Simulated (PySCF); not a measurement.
Computed shifts of a molecule C4H5ClSi, PySCF with PBE0/pcSseg-1, GIAO, gas phase, atoms alike by connectivity averaged where their shifts nearly agree, in ppm (number of nuclei): ¹³C: 145.4 (1), 126.7 (1), 118.2 (1), 99.1 (1). ²⁹Si: -41.1 (1). ¹H: 6.61 (1), 6.40 (1), 6.35 (1), 5.56 (2). References: ¹³C against TMS (σ = 186.3 ppm); ²⁹Si against TMS (σ = 352.7 ppm); ³⁵Cl against HCl (σ = 945.9 ppm); ¹H against TMS (σ = 31.56 ppm), references at their B3LYP-D3(BJ)/def2-TZVP geometries, non-relativistic (without spin–orbit terms, shifts of atoms bonded to Cl or Br come out too high). The structure is a stationary point at r2SCAN-D4/def2-SVP. A frequency run showed that this geometry is not a minimum. The values are those of a single conformer.

Question: Which molecule gave these data?
A) C=C(Cl)C#C[SiH3]
B) C=CC#C[SiH2]Cl
C) C#CC(=C)[SiH2]Cl
D) C#C[SiH2]/C=C/Cl

Answer: B, C=CC#C[SiH2]Cl
